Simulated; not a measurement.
Bond stretch in SMILES C=CC. The C1–C5 bond (C1 also carries H, H, H; C5 carries C, H) is stretched with both fragments frozen at the PBE0/def2-TZVP optimised geometry.

Computed with: RKS-PBE0 = restricted PBE0/cc-pVTZ run with an electronic-structure code; UKS-PBE0 = unnamed code with unrestricted PBE0/cc-pVTZ; NEVPT2 = SC NEVPT2 on CASSCF(2,2)/cc-pVTZ, frozen core; UCCSD(T) = CCSD(T) on UHF/cc-pVTZ, frozen core; MRCISD+Q = FIC MRCISD+Q on CASSCF(2,2)/cc-pVTZ, frozen core.

Cost and agreement with MRCISD+Q over the 21 points of the scan, with MRCISD+Q as yardstick. Costs are rough ratios of core time on shared cores, each with its mean field (Kohn-Sham runs search longer for lower solutions than correlated ones do); the miss is the largest difference from MRCISD+Q of the curve after the mean shift, in kJ/mol.

Task: Which is the cheapest of these levels that stays within 25 kJ/mol of MRCISD+Q?

Result: NEVPT2.

| level | relative cost | largest difference |
|---|---|---|
| RKS-PBE0 | 1 | 179.9 |
| UKS-PBE0 | 2 | 27.0 |
| NEVPT2 | 8 | 8.1 |
| UCCSD(T) | 200 | 22.3 |

Costs within a factor of two of each other count as equal.

The restricted form behind RKS-PBE0 keeps the bonding electrons paired and can't separate into open-shell fragments. The unrestricted determinant behind UKS-PBE0 is spin-contaminated at 2.68 to 5.25 Å (<S²> up to 1.0, against 0.00 for a pure singlet). The unrestricted determinant behind UCCSD(T) is spin-contaminated at 2.02 to 5.25 Å (<S²> up to 1.2, against 0.00 for a pure singlet).
